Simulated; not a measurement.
# The 1T-SnTe2 bilayer (AA) between two gates, part 2 of 3

How do the bands of the 1T-SnTe2 bilayer (AA) follow a displacement field between two gates?

Plane-wave DFT, PBE-D3(BJ), built-in PAW.

So far. Step 2 (Relaxation): The lattice constant a goes from 3.785 to 4.170 Å.

## (3) Gated layer, displacement field 0, start network

The slab is cut off from its images along the normal. Two sheets of opposite charge stand for the gates, so the stack stays neutral in a displacement field; barriers ahead of the sheets keep electrons from leaking to them. The uncharged case sets the zero.

The cell differs from the one that the last finished run ended in (c 49.605 → 48.686 Å).

Contents of input.yaml:

```yaml
crystal:
  lattice:
    - [4.1699288718, 0.0, 0.0]
    - [-2.0849644359, 3.6112643349, 0.0]
    - [0.0, 0.0, 48.685935422]
  atoms:
    - { symbol: Te, position: [0.6666666667, 0.3333333333, 0.4036073217] }
    - { symbol: Sn, position: [0.0, 0.0, 0.4391702397] }
    - { symbol: Te, position: [0.3333333333, 0.6666666667, 0.4767297923] }
    - { symbol: Te, position: [0.6666666667, 0.3333333333, 0.5232702077] }
    - { symbol: Sn, position: [0.0, 0.0, 0.5608297603] }
    - { symbol: Te, position: [0.3333333333, 0.6666666667, 0.5963926783] }
  periodic: [true, true, false]
  symmetry: { detect: true }
kpoints:
  mp_grid: { grid: [24, 24, 1] }
  band_path:
    path: [[0, 0, 0], [0.5, 0, 0], [0.33333333, 0.33333333, 0], [0, 0, 0]]
    npoints: 16
hamiltonian:
  xc: pbe
  dispersion: d3bj
scf:
  occupations: { method: fermi_dirac, width: 0.02585 }
  convergence: { dr2_threshold: 1.0e-10 }
output:
  forces: true
  eigenvalues: true
  dos: { projected: true, e_range: [-3, 3], de: 0.01 }
  write_potential: true
  write_density: true
  volumetric_format: npy
  elf: true
external_charges:
  - { charge: 0, barrier: 10, axis: 3, height: 32.536, sigma: 0.25 }
  - { charge: 0, barrier: 10, axis: 3, height: 16.15, sigma: 0.25 }
```

Run with:

```
> dft run input.yaml --threads 4 --pin off --max-ram 8192MiB --backend cpu --events-out ev --progress --plain --runs-dir out
```

Numbers of over 12 decimals in the logs are rounded to 6 here.

Output:

```text
[...]
Crystal: 6 atoms, lattice volume = 733.148 Å³
Basis set: ecut = 420 eV, 14149 PW (Γ), exchange–correlation on 60×60×720 points (8 copies of the dense FFT grid, shifted against one another)
Bands: 56, of which v1, the nominal top of the filled ones, is band 46 counted from 1 (45 counted from 0)
Symmetry: 12 space group operations
[...]
k-points: 61 of 576
[...]
SCF iter   1: F=—  HF=-39970.874867 eV  |F-HF|=—  |Δ(HF+E_count)|=         —  Δρ=1.15e-3  dr2=3.22e-2  ethr=1.77e-3  ⟨swp⟩=19.8  Hψ=25233  notcnv=0  defer=34
[...]
SCF iter   9: F=-39970.870865 eV  HF=-39970.870865 eV  |F-HF|=3.58e-9  |Δ(HF+E_count)|=   1.50e-8  Δρ=1.06e-7  dr2=9.64e-11  ethr=1.00e-12  ⟨swp⟩=24.3  Hψ=32271  notcnv=0
SCF 1 converged in 9 iterations: F = -39970.870865 eV  dr2 = 9.64e-11
[...]
NSCF: frozen V_eff on 49 k-points
WARN: The output density's exchange-correlation potential varies sharply where the density is thin. Do not read a vacuum level from v_tot or v_xc, or from such a field of the output density. On a cell that repeats whose density bears no net charge and no dipole along the vacuum's axis use v_es (v_loc + v_h of the components); under efield.dipole_correction with no amplitude use v_es + v_field, which holds any externa [...]
SCF converged after 9 iterations
Free energy (F): -39970.870865 eV
[...]
Internal energy: -39970.864528 eV  (E = F + TS)
E sigma→0 (E₀):  -39970.867697 eV
Entropy (-TS):   -0.006337 eV (-1.056 meV/atom)
Fermi energy:    -4.877440 eV
[...]
--- Forces (eV/Å), atoms and charges each counted from 1 ---
  atom   1  Te     0.00000000     0.00000000     0.03186318
  atom   2  Sn     0.00000000     0.00000000     0.01786678
  atom   3  Te    -0.00000000    -0.00000000    -0.02516558
  atom   4  Te     0.00000000     0.00000000     0.02516558
  atom   5  Sn     0.00000000    -0.00000000    -0.01786678
  atom   6  Te    -0.00000000    -0.00000000    -0.03186318
  external charge   1     0.00000000     0.00000000     0.01596627
  external charge   2     0.00000000     0.00000000    -0.01597001
  max |Σ_I F_I| component, the external charges' with the atoms': 3.74e-6 eV/Å
--- Band table (eV; the first three rows and the last of 61) ---
  k-point 0: bands = [... 42 lower, -5.4693, -5.4693, -5.0989, -5.0989, -4.5397, -3.6515, -2.6689, -2.2512, ... 6 higher]
  k-point 1: bands = [... 42 lower, -5.5762, -5.4729, -5.2320, -5.0709, -4.3226, -3.6041, -2.5555, -2.4059, ... 6 higher]
  k-point 2: bands = [... 42 lower, -5.5529, -5.4913, -5.3156, -5.0132, -3.9493, -3.6760, -2.4637, -2.1207, ... 6 higher]
  k-point 60: bands = [... 42 lower, -6.9371, -6.9371, -5.3476, -5.2566, -5.2566, -3.7413, -1.4858, -1.4858, ... 6 higher]
```

Wall time 90 s (4 threads of Intel Xeon Platinum 8375C at 2.90GHz (Ice Lake), shared host); peak memory 2.7 GiB; 5.9 min of CPU time.

This step gave:

| Quantity | Value |
| --- | --- |
| energy at zero smearing | -39970.8677 eV |
| potential beyond the upper barrier and gate, less the barrier, from the Fermi level | 4.877 eV |

Running mean over a fixed 2.6 Å (it still follows the layers) of the planar mean; beyond a gate it holds the 10 eV model barrier. Electron's electrostatic potential energy less the Fermi level against z:

```tsv
z (Å)	electron's electrostatic potential energy less the Fermi level (eV)
4	14.9
6	14.9
8	14.9
10	14.9
12	14.9
14	14.9
16	10.5
18	3.23
20	-1.23
22	-1.67
24	-0.369
26	-1.33
28	-1.54
30	2.10
32	7.74
34	14.7
36	14.9
38	14.9
40	14.9
42	14.9
44	14.9
```

The density of states has structure finer than the step of the table below, so its rows give means over 0.2 eV, whole bins alone (the curve runs from -3 to 1.99 eV). Peaks (eV: height): -2.29: 11.8, -2.23: 9.29, -2.01: 12.0, -1.59: 8.27, -1.08: 8.69, -0.40: 13.2, 0.44: 6.73.

Density of states against energy, zero at the Fermi level; means over each step:

```tsv
energy (eV)	density of states (states/eV a cell)
-2.8	4.39
-2.6	4.13
-2.4	4.88
-2.2	6.84
-2.0	6.82
-1.8	4.18
-1.6	4.35
-1.4	4.39
-1.2	4.69
-1.0	3.99
-0.8	4.24
-0.6	2.47
-0.4	6.53
-0.2	3.93
0.0	2.96
0.2	2.26
0.4	4.25
0.6	3.59
0.8	2.53
1.0	3.54
1.2	2.16
1.4	0.368
1.6	0
```

Projected DOS per atom over height of the atomic layer and energy from the Fermi level. Layers: Te Sn Te Te Sn Te from below.

Values in states/eV, 22 rows by 6 columns, each cell a mean:
```
0.00 0.00 0.00 0.00 0.00 0.00
0.00 0.00 0.00 0.00 0.00 0.00
0.04 0.04 0.04 0.04 0.04 0.04
0.38 0.33 0.37 0.37 0.33 0.38
0.59 0.46 0.59 0.59 0.46 0.59
0.47 0.39 0.47 0.47 0.39 0.47
0.75 0.52 0.75 0.75 0.52 0.75
0.53 0.32 0.52 0.52 0.32 0.53
0.48 0.22 0.66 0.66 0.22 0.48
0.66 0.18 0.99 0.99 0.18 0.66
1.22 0.21 1.58 1.58 0.21 1.22
0.64 0.17 0.48 0.48 0.17 0.64
0.98 0.26 0.72 0.72 0.26 0.98
1.19 0.31 0.71 0.71 0.31 1.19
1.37 0.36 0.87 0.87 0.36 1.37
0.99 0.35 0.60 0.60 0.35 0.99
1.08 0.34 0.61 0.61 0.34 1.08
1.74 0.50 0.96 0.96 0.50 1.74
1.72 0.69 0.99 0.99 0.69 1.72
0.92 0.58 0.73 0.73 0.58 0.92
0.78 0.57 0.75 0.75 0.57 0.78
0.68 0.59 0.85 0.85 0.59 0.68
```
Columns: height of the atomic layer (Å) from 19.6 to 29.0 (not evenly spaced); rows upwards: energy from the Fermi level (eV) from -2.98 to 1.97.

The electronic bands at the labelled points (eV, zero at the Fermi level):

```tsv
point	band 43	band 44	band 45	band 46	band 47	band 48	band 49	band 50
Γ	-0.59	-0.59	-0.22	-0.22	0.34	1.23	2.21	2.63
halfway	-1.63	-0.94	-0.44	-0.09	0.31	1.01	2.93	3.33
M	-2.10	-1.31	-1.10	-0.27	-0.17	0.38	2.74	3.11
halfway	-2.01	-1.65	-1.17	-0.37	0.46	0.61	3.26	3.46
K	-2.06	-2.06	-0.47	-0.38	-0.38	1.14	3.39	3.39
halfway	-1.51	-1.32	-0.92	0.09	0.73	1.00	3.09	3.18
Γ	-0.59	-0.59	-0.22	-0.22	0.34	1.23	2.21	2.63
```

Electrostatic potential energy in the ca plane at fractional y = 0.000, with atoms of Sn within 0.2 Å of it. With pseudopotentials it is smooth inside the atoms' cores, unlike the true potential.

Ten even steps from '0' (-22 eV) to '9' (10 eV), each cell a mean:
```
99999999998766666666540299404566666665207970
99999999998766666666653011025566666665400201
99999999998766666666554321345556666655542124
99999999998766666655555555555555565555555555
99999999998766666654445566555444555444556665
99999999998766666654445566654444555444556665
99999999998766666655455555555445555445555555
99999999998766666665555433455555666555544345
99999999998766666666654100135566666665420002
99999999998766666666651056114566666665304730
99999999998766666666540499603566666665119980
```
Columns run along c (16.0 Å, from fractional 0.26 to 0.59 of the cell; values clipped at the 3rd and 97th percentile), rows up along a (4.2 Å). Atoms in or near the plane, at fractional coordinates: Sn at (0.44, 0.00), Sn at (0.56, 0.00).

ELF in the ca plane at fractional y = 0.000, with atoms of Sn within 0.2 Å of it. It is the smooth field of the valence electrons, not physical close to the nuclei.

Values, 6 rows by 16 columns, each cell a mean:
```
0.00 0.00 0.00 0.00 0.00 0.01 0.06 0.20 0.22 0.17 0.27 0.06 0.05 0.22 0.22 0.18
0.00 0.00 0.00 0.00 0.01 0.11 0.39 0.49 0.36 0.32 0.45 0.31 0.26 0.45 0.34 0.33
0.00 0.00 0.00 0.00 0.02 0.29 0.67 0.62 0.38 0.22 0.58 0.52 0.46 0.60 0.28 0.30
0.00 0.00 0.00 0.00 0.02 0.25 0.63 0.62 0.40 0.25 0.57 0.49 0.43 0.59 0.31 0.32
0.00 0.00 0.00 0.00 0.00 0.06 0.26 0.39 0.33 0.30 0.38 0.22 0.18 0.37 0.32 0.30
0.00 0.00 0.00 0.00 0.00 0.01 0.03 0.17 0.18 0.12 0.25 0.04 0.03 0.20 0.18 0.13
```
Columns run along c (16.0 Å, from fractional 0.26 to 0.59 of the cell), rows up along a (4.2 Å). Atoms in or near the plane, at fractional coordinates: Sn at (0.44, 0.00), Sn at (0.56, 0.00).

Valence density in the ca plane at fractional y = 0.000, with atoms of Sn within 0.2 Å of it. It is the smooth field of the valence electrons, not physical close to the nuclei.

Values in units of 1e0 e/Å³, 6 rows by 16 columns, each cell a mean:
```
0.0 0.0 0.0 0.0 0.0 0.0 0.0 0.1 2.3 4.1 0.2 0.0 0.0 0.1 2.7 3.7
0.0 0.0 0.0 0.0 0.0 0.0 0.1 0.2 0.3 0.3 0.2 0.1 0.1 0.2 0.3 0.3
0.0 0.0 0.0 0.0 0.0 0.0 0.1 0.3 0.1 0.1 0.2 0.2 0.2 0.3 0.1 0.1
0.0 0.0 0.0 0.0 0.0 0.0 0.1 0.2 0.2 0.1 0.2 0.2 0.2 0.2 0.1 0.1
0.0 0.0 0.0 0.0 0.0 0.0 0.0 0.1 0.5 0.7 0.2 0.1 0.1 0.1 0.5 0.7
0.0 0.0 0.0 0.0 0.0 0.0 0.0 0.1 3.4 6.3 0.2 0.0 0.0 0.1 4.1 5.6
```
Columns run along c (16.0 Å, from fractional 0.26 to 0.59 of the cell), rows up along a (4.2 Å). Atoms in or near the plane, at fractional coordinates: Sn at (0.44, 0.00), Sn at (0.56, 0.00).

There is no gap.

## (4) Gated layer, displacement field 0.905 V/nm

Changes to input.yaml since step 3:

```diff
@@ -28,3 +28,2 @@
   eigenvalues: true
-  dos: { projected: true, e_range: [-3, 3], de: 0.01 }
   write_potential: true
@@ -32,5 +31,6 @@
   volumetric_format: npy
-  elf: true
 external_charges:
   - { charge: 0, barrier: 10, axis: 3, height: 32.536, sigma: 0.25 }
+  - { charge: -0.007529, axis: 3, height: 34.036, sigma: 0.5 }
   - { charge: 0, barrier: 10, axis: 3, height: 16.15, sigma: 0.25 }
+  - { charge: 0.007529, axis: 3, height: 14.65, sigma: 0.5 }
```

Output:

```text
[...]
Crystal: 6 atoms, lattice volume = 733.148 Å³
Basis set: ecut = 420 eV, 14149 PW (Γ), exchange–correlation on 60×60×720 points (8 copies of the dense FFT grid, shifted against one another)
Bands: 56, of which v1, the nominal top of the filled ones, is band 46 counted from 1 (45 counted from 0)
Symmetry: 6 space group operations
k-points: 61 of 576 (time reversal used)
[...]
SCF iter  11: F=-39970.868476 eV  HF=-39970.868476 eV  |F-HF|=5.89e-10  |Δ(HF+E_count)|=   5.01e-9  Δρ=3.90e-8  dr2=7.99e-12  ethr=1.00e-12  ⟨swp⟩=22.7  Hψ=27667  notcnv=0
SCF 1 converged in 11 iterations: F = -39970.868476 eV  dr2 = 7.99e-12
[...]
SCF converged after 11 iterations
Free energy (F): -39970.868476 eV
[...]
Internal energy: -39970.862138 eV  (E = F + TS)
E sigma→0 (E₀):  -39970.865307 eV
Entropy (-TS):   -0.006338 eV (-1.056 meV/atom)
Fermi energy:    -4.877971 eV
[...]
--- Forces (eV/Å), atoms and charges each counted from 1 ---
  atom   1  Te     0.00000000     0.00000000     0.02487396
  atom   2  Sn     0.00000000     0.00000000     0.02952042
  atom   3  Te    -0.00000000    -0.00000000    -0.02929749
  atom   4  Te     0.00000000     0.00000000     0.02099336
  atom   5  Sn     0.00000000    -0.00000000    -0.00619685
  atom   6  Te    -0.00000000    -0.00000000    -0.03819830
  external charge   1     0.00000000     0.00000000     0.01514530
  external charge   2     0.00000000     0.00000000    -0.00034094
  external charge   3     0.00000000     0.00000000    -0.01683966
  external charge   4     0.00000000     0.00000000     0.00034016
  max |Σ_I F_I| component, the external charges' with the atoms': 3.98e-8 eV/Å
--- Band table (eV; the first three rows and the last of 61) ---
  k-point 0: bands = [... 42 lower, -5.4697, -5.4697, -5.0994, -5.0994, -4.5402, -3.6520, -2.6694, -2.2518, ... 6 higher]
  k-point 1: bands = [... 42 lower, -5.5767, -5.4734, -5.2325, -5.0714, -4.3232, -3.6046, -2.5561, -2.4064, ... 6 higher]
  k-point 2: bands = [... 42 lower, -5.5534, -5.4918, -5.3161, -5.0137, -3.9499, -3.6764, -2.4643, -2.1213, ... 6 higher]
  k-point 60: bands = [... 42 lower, -6.9408, -6.9344, -5.3481, -5.2598, -5.2544, -3.7418, -1.4909, -1.4819, ... 6 higher]
```

Elapsed: 89 s, on 4 threads; peak memory 2.4 GiB; 5.9 min of CPU time.

Numbers from this step:

```
energy at zero smearing                                                             : -39970.8653 eV
potential beyond the upper barrier and gate, less the barrier, from the Fermi level : 5.221 eV
```

The electronic bands at the labelled points (eV, zero at the Fermi level):

```tsv
point	band 43	band 44	band 45	band 46	band 47	band 48	band 49	band 50
Γ	-0.59	-0.59	-0.22	-0.22	0.34	1.23	2.21	2.63
halfway	-1.63	-0.94	-0.44	-0.09	0.31	1.01	2.93	3.33
M	-2.10	-1.31	-1.10	-0.27	-0.17	0.38	2.74	3.11
halfway	-2.01	-1.65	-1.17	-0.37	0.46	0.61	3.26	3.46
K	-2.06	-2.06	-0.47	-0.38	-0.38	1.14	3.39	3.40
halfway	-1.51	-1.32	-0.92	0.09	0.73	1.00	3.09	3.18
Γ	-0.59	-0.59	-0.22	-0.22	0.34	1.23	2.21	2.63
```

There is no gap.

Of the bands kept, 2 cross the Fermi level on this path.

## (5) Gated layer, displacement field 1.81 V/nm

Changes to input.yaml since step 4:

```diff
@@ -33,4 +33,4 @@
   - { charge: 0, barrier: 10, axis: 3, height: 32.536, sigma: 0.25 }
-  - { charge: -0.007529, axis: 3, height: 34.036, sigma: 0.5 }
+  - { charge: -0.015059, axis: 3, height: 34.036, sigma: 0.5 }
   - { charge: 0, barrier: 10, axis: 3, height: 16.15, sigma: 0.25 }
-  - { charge: 0.007529, axis: 3, height: 14.65, sigma: 0.5 }
+  - { charge: 0.015059, axis: 3, height: 14.65, sigma: 0.5 }
```

Output:

```text
[...]
Crystal: 6 atoms, lattice volume = 733.148 Å³
Basis set: ecut = 420 eV, 14149 PW (Γ), exchange–correlation on 60×60×720 points (8 copies of the dense FFT grid, shifted against one another)
Bands: 56, of which v1, the nominal top of the filled ones, is band 46 counted from 1 (45 counted from 0)
Symmetry: 6 space group operations
k-points: 61 of 576 (time reversal used)
[...]
--- Band table (eV; the first three rows and the last of 61) ---
  k-point 0: bands = [... 42 lower, -5.4710, -5.4710, -5.1008, -5.1008, -4.5419, -3.6535, -2.6710, -2.2534, ... 6 higher]
  k-point 1: bands = [... 42 lower, -5.5781, -5.4748, -5.2339, -5.0728, -4.3249, -3.6061, -2.5579, -2.4079, ... 6 higher]
  k-point 2: bands = [... 42 lower, -5.5548, -5.4933, -5.3177, -5.0152, -3.9518, -3.6777, -2.4661, -2.1229, ... 6 higher]
  k-point 60: bands = [... 42 lower, -6.9455, -6.9328, -5.3497, -5.2640, -5.2532, -3.7433, -1.4973, -1.4793, ... 6 higher]
[key lines of the parts left out:]
SCF converged after 11 iterations
Free energy (F): -39970.861307 eV
Fermi energy:    -4.879543 eV
```

Run time: 89 s. Hardware: 4 threads; peak memory 2.4 GiB.

There is no gap.

## (6) Gated layer, displacement field 2.71 V/nm

Changes to input.yaml since step 5:

```diff
@@ -33,4 +33,4 @@
   - { charge: 0, barrier: 10, axis: 3, height: 32.536, sigma: 0.25 }
-  - { charge: -0.015059, axis: 3, height: 34.036, sigma: 0.5 }
+  - { charge: -0.022588, axis: 3, height: 34.036, sigma: 0.5 }
   - { charge: 0, barrier: 10, axis: 3, height: 16.15, sigma: 0.25 }
-  - { charge: 0.015059, axis: 3, height: 14.65, sigma: 0.5 }
+  - { charge: 0.022588, axis: 3, height: 14.65, sigma: 0.5 }
```

Output:

```text
[...]
Crystal: 6 atoms, lattice volume = 733.148 Å³
Basis set: ecut = 420 eV, 14149 PW (Γ), exchange–correlation on 60×60×720 points (8 copies of the dense FFT grid, shifted against one another)
Bands: 56, of which v1, the nominal top of the filled ones, is band 46 counted from 1 (45 counted from 0)
Symmetry: 6 space group operations
k-points: 61 of 576 (time reversal used)
[...]
--- Band table (eV; the first three rows and the last of 61) ---
  k-point 0: bands = [... 42 lower, -5.4732, -5.4732, -5.1032, -5.1032, -4.5446, -3.6561, -2.6736, -2.2561, ... 6 higher]
  k-point 1: bands = [... 42 lower, -5.5806, -5.4771, -5.2363, -5.0753, -4.3277, -3.6086, -2.5608, -2.4104, ... 6 higher]
  k-point 2: bands = [... 42 lower, -5.5572, -5.4957, -5.3203, -5.0176, -3.9550, -3.6799, -2.4691, -2.1256, ... 6 higher]
  k-point 60: bands = [... 42 lower, -6.9513, -6.9322, -5.3524, -5.2692, -5.2530, -3.7459, -1.5050, -1.4780, ... 6 higher]
[key lines of the parts left out:]
SCF converged after 11 iterations
Free energy (F): -39970.849360 eV
Fermi energy:    -4.882164 eV
```

The job ended after 89 s (4 threads; peak memory 2.4 GiB).

There is no gap.

## (7) Gated layer, displacement field 3.62 V/nm

Changes to input.yaml since step 6:

```diff
@@ -28,2 +28,3 @@
   eigenvalues: true
+  dos: { projected: true, e_range: [-3, 3], de: 0.01 }
   write_potential: true
@@ -31,6 +32,7 @@
   volumetric_format: npy
+  elf: true
 external_charges:
   - { charge: 0, barrier: 10, axis: 3, height: 32.536, sigma: 0.25 }
-  - { charge: -0.022588, axis: 3, height: 34.036, sigma: 0.5 }
+  - { charge: -0.030117, axis: 3, height: 34.036, sigma: 0.5 }
   - { charge: 0, barrier: 10, axis: 3, height: 16.15, sigma: 0.25 }
-  - { charge: 0.022588, axis: 3, height: 14.65, sigma: 0.5 }
+  - { charge: 0.030117, axis: 3, height: 14.65, sigma: 0.5 }
```

Output:

```text
[...]
Crystal: 6 atoms, lattice volume = 733.148 Å³
Basis set: ecut = 420 eV, 14149 PW (Γ), exchange–correlation on 60×60×720 points (8 copies of the dense FFT grid, shifted against one another)
Bands: 56, of which v1, the nominal top of the filled ones, is band 46 counted from 1 (45 counted from 0)
Symmetry: 6 space group operations
k-points: 61 of 576 (time reversal used)
[...]
--- Band table (eV; the first three rows and the last of 61) ---
  k-point 0: bands = [... 42 lower, -5.4762, -5.4762, -5.1066, -5.1066, -4.5484, -3.6596, -2.6773, -2.2599, ... 6 higher]
  k-point 1: bands = [... 42 lower, -5.5839, -5.4803, -5.2396, -5.0787, -4.3317, -3.6120, -2.5648, -2.4139, ... 6 higher]
  k-point 2: bands = [... 42 lower, -5.5606, -5.4991, -5.3240, -5.0211, -3.9594, -3.6830, -2.4733, -2.1295, ... 6 higher]
  k-point 60: bands = [... 42 lower, -6.9581, -6.9327, -5.3562, -5.2754, -5.2538, -3.7495, -1.5139, -1.4780, ... 6 higher]
[key lines of the parts left out:]
SCF converged after 11 iterations
Free energy (F): -39970.832637 eV
Fermi energy:    -4.885836 eV
```

It took 90 s on 4 threads; peak memory 2.7 GiB; 5.9 min of CPU time.

There is no gap.

(Part 2 of 3 ends here.)

[Logs are printed without paths, hosts, clocks, repeated set-up lines and the standing remarks that a program may print on its own settings, such as how far it seeks lower states.]

[Hosts, paths, dates, database ids (printed as entryN), source tags and the programs' standing remarks are cut or masked in the printed files.]

[Maps of the electrostatic potential energy from the program leave out the sawtooth potential of an applied field or a dipole correction, so their vacuum need not be flat; planar profiles and work functions include it.]
